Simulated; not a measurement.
Unnamed-code run on a (100) slab of PbS (cut from a parent of space group no. 225; 8 atoms in the cell): self-consistent single point.

Computed with PBEsol, default PAW files made with PBE (plane waves; the unnamed code).

```yaml
crystal:
  lattice:
    - [4.17921, 0.00000, 0.00000]
    - [-4.17921, 4.17921, 0.00000]
    - [0.00000, 0.00000, 22.86550]
  atoms:
    - { symbol: Pb, position: [0.00000, 0.00000, 0.43538] }
    - { symbol: Pb, position: [0.00000, 0.50000, 0.30614] }
    - { symbol: Pb, position: [0.00000, 0.00000, 0.69386] }
    - { symbol: Pb, position: [0.00000, 0.50000, 0.56462] }
    - { symbol: S, position: [0.00000, 0.00000, 0.30614] }
    - { symbol: S, position: [0.00000, 0.50000, 0.43538] }
    - { symbol: S, position: [0.00000, 0.00000, 0.56462] }
    - { symbol: S, position: [0.00000, 0.50000, 0.69386] }
```

Reference input (self-consistent single point, DFT, PBEsol, plane waves, default PAW files made with PBE): basis.ecutwfc = 420 eV; kpoints.mp_grid.grid = 7 7 1; hamiltonian.xc = pbesol; hamiltonian.pseudopotentials = {kind: paw} (the program's default PAW files); scf.occupations.method = fermi_dirac; scf.occupations.width = 0.02 eV. This run's input differs from it in these lines:

Input for the unnamed code:
```diff
@@ -15,3 +15,3 @@
 basis:
-  ecutwfc: 420.0
+  ecutwfc: 295.0
 kpoints:
```

The program printed (abridged):

```
SCF iter   1: F=—  HF=-50562.727566 eV  |F-HF|=—  |Δ(HF+E_count)|=         —  Δρ=3.56e-3  dr2=7.58e-2  ethr=1.77e-3  ⟨swp⟩=8.8  Hψ=2235  notcnv=0  defer=2
all-band conjugate gradients solve this SCF's bands
preconditioner: auto → Resta (q_TF=auto, 2.087 Å⁻¹)
SCF iter   2: F=—  HF=-50562.709631 eV  |F-HF|=—  |Δ(HF+E_count)|=   1.79e-2  Δρ=1.31e-3  dr2=1.17e-2  ethr=9.48e-5  ⟨swp⟩=3.1  Hψ=758  notcnv=0  defer=24
   [... lines left out ...]
SCF iter   5: F=—  HF=-50562.708406 eV  |F-HF|=—  |Δ(HF+E_count)|=   5.26e-5  Δρ=8.08e-5  dr2=3.36e-5  ethr=4.17e-7  ⟨swp⟩=2.2  Hψ=610  notcnv=0  defer=24
SCF iter   6: F=—  HF=-50562.708569 eV  |F-HF|=—  |Δ(HF+E_count)|=   1.63e-4  Δρ=1.80e-5  dr2=1.72e-6  ethr=4.20e-8  ⟨swp⟩=2.0  Hψ=653  notcnv=0  defer=24
SCF iter   7: F=—  HF=-50562.708571 eV  |F-HF|=—  |Δ(HF+E_count)|=   1.31e-6  Δρ=6.30e-6  dr2=3.10e-7  ethr=2.15e-9  ⟨swp⟩=2.0  Hψ=641  notcnv=0  defer=24
SCF iter   8: F=-50562.708571 eV  HF=-50562.708571 eV  |F-HF|=2.62e-10  |Δ(HF+E_count)|=   3.39e-9  Δρ=1.28e-6  dr2=1.02e-8  ethr=1.25e-10  ⟨swp⟩=12.4  Hψ=2336  notcnv=0
SCF 1 converged in 8 iterations: F = -50562.708571 eV  dr2 = 1.02e-8
Free energy (F): -50562.708571 eV
Internal energy: -50562.708571 eV  (E = F + TS)
E sigma→0 (E₀):  -50562.708571 eV
Fermi energy:    2.581117 eV
--- Forces (eV/Å), atoms counted from 1 ---
  atom   1  Pb     0.00000000     0.00000000    -0.40101039
  atom   2  Pb     0.00000000    -0.00000000     0.39578477
  atom   3  Pb     0.00000000    -0.00000000    -0.39578477
  atom   4  Pb     0.00000000     0.00000000     0.40101039
  atom   5  S      0.00000000     0.00000000     0.29828730
  atom   6  S      0.00000000     0.00000000    -0.45408106
  atom   7  S      0.00000000     0.00000000     0.45408106
  atom   8  S      0.00000000     0.00000000    -0.29828730
--- Stress (GPa, compression-positive) ---
       -0.733591       0.000000       0.000000
        0.000000      -0.733591       0.000000
        0.000000       0.000000      -1.460058
  P = ⅓ Tr σ = -0.9757 GPa (-9.757 kbar)
  The stress holds the Pulay correction. Without it, at fixed plane waves, as pw.x and ABINIT print it: P = -2.2034 GPa
```

The run converged in 8 iterations. Against the reference run the free energy goes up by 35.8 meV/atom, the largest force stays at 0.454 eV/Å and the gap on the mesh hardly changes (1.098 to 1.106 eV).

The starting cell has typed, rounded lattice constants, without a prior relaxation at this level. The slab is cut from that crystal, and its faces are unrelaxed. Its lattice was rescaled by up to half a per cent. Spin-orbit coupling is off. Spin polarisation is off, though cut faces can carry moments; a gap of a slab can lie between surface states. The cutoff lies below the one recommended for these files.
